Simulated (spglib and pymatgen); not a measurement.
**Hf2Cr4Si5: a form to analyse**

```yaml
crystal:
  lattice:
    - [-3.75714, 7.97486, 2.44353]
    - [3.75714, -7.97486, 2.44353]
    - [3.75714, 7.97486, -2.44353]
  atoms:
    - { symbol: Hf, position: [0.64140, 0.12067, 0.76207] }
    - { symbol: Hf, position: [0.35860, 0.87933, 0.23793] }
    - { symbol: Hf, position: [0.85860, 0.62067, 0.47927] }
    - { symbol: Hf, position: [0.14140, 0.37933, 0.52073] }
    - { symbol: Cr, position: [0.94188, 0.75000, 0.19188] }
    - { symbol: Cr, position: [0.05812, 0.25000, 0.80812] }
    - { symbol: Cr, position: [0.55812, 0.75000, 0.80812] }
    - { symbol: Cr, position: [0.44188, 0.25000, 0.19188] }
    - { symbol: Cr, position: [0.93753, 0.24836, 0.18589] }
    - { symbol: Cr, position: [0.06247, 0.75164, 0.81411] }
    - { symbol: Cr, position: [0.56247, 0.74836, 0.31083] }
    - { symbol: Cr, position: [0.43753, 0.25164, 0.68917] }
    - { symbol: Si, position: [0.78881, 0.29061, 0.07942] }
    - { symbol: Si, position: [0.21119, 0.70939, 0.92058] }
    - { symbol: Si, position: [0.71119, 0.79061, 0.50180] }
    - { symbol: Si, position: [0.28881, 0.20939, 0.49820] }
    - { symbol: Si, position: [0.25000, 0.75000, 0.50000] }
    - { symbol: Si, position: [0.75000, 0.25000, 0.50000] }
    - { symbol: Si, position: [0.56402, 0.42631, 0.99033] }
    - { symbol: Si, position: [0.43598, 0.57369, 0.00967] }
    - { symbol: Si, position: [0.93598, 0.92631, 0.86229] }
    - { symbol: Si, position: [0.06402, 0.07369, 0.13771] }
```

### Question
Give the reciprocal lattice vectors (with 2π) and the volume of the Brillouin zone.

### Answer
rows in 1/Å:
```
0.0000  0.3939  1.2857
0.8362  0.0000  1.2857
0.8362  0.3939  0.0000
```

Zone volume 0.8470 Å⁻³.

### Question
How many irreducible k-points remain of a Γ-centred 6×6×6 mesh, with time reversal?

### Answer
46 of 216.

### Question
Give a standard band path and its points in this reciprocal basis.

### Answer
Several could match; the one computed here: the path of Hinuma et al. (seekpath, lattice type oI3): Γ–X, X–F_0, Σ_0–Γ, Γ–Λ_0, G_0–X, Γ–R, R–W, W–S, S–Γ, Γ–T, T–W.

```csv
point,k1,k2,k3
Γ,0.0000,0.0000,0.0000
X,0.5000,-0.5000,0.5000
F_0,0.3055,-0.3055,0.6945
Σ_0,-0.3055,0.3055,0.3055
Λ_0,0.2735,0.2735,-0.2735
G_0,0.7265,-0.2735,0.2735
R,0.0000,0.5000,0.0000
W,0.2500,0.2500,0.2500
S,0.5000,0.0000,0.0000
T,0.0000,0.0000,0.5000
```

The structure is the DFT-relaxed one (GGA, GGA+U or r2SCAN) of Materials Project entry mp-1212482. (spglib and pymatgen; tolerance 0.01 Å.)
